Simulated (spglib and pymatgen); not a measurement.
```yaml
crystal:
  lattice:
    - [0.00000, 3.14290, 3.14290]
    - [3.14290, 0.00000, 3.14290]
    - [3.14290, 3.14290, 0.00000]
  atoms:
    - { symbol: Ho, position: [0.00000, 0.00000, 0.00000] }
    - { symbol: Bi, position: [0.50000, 0.50000, 0.50000] }
```

### Question
Give it as an XYZ file.

### Answer

```xyz
2
Lattice="0.0000 3.1429 3.1429 3.1429 0.0000 3.1429 3.1429 3.1429 0.0000" Properties=species:S:1:pos:R:3 pbc="T T T"
Ho     0.0000     0.0000     0.0000
Bi     3.1429     3.1429     3.1429
```

Structure: Materials Project mp-22866, relaxed with DFT. By spglib and pymatgen, symprec 0.01 Å.
